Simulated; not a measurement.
C (graphene), cut as armchair ribbon, 0.62 nm wide, H-ended edges; geometry relaxed with PBE. The relaxation kept the symmetry of its start, so a lower minimum of less symmetry isn't excluded. With PBE the gap on the k-mesh of the run is 1.14 eV. k-points: Γ-centred 1×1×6 mesh; occupations: Fermi-Dirac, 0.020 eV; spin polarisation not allowed. Spin-orbit coupling is left out.

Task: What gap does HSE06 give on the same geometry and mesh?

Result: 1.55 eV, wider by 0.41 eV.
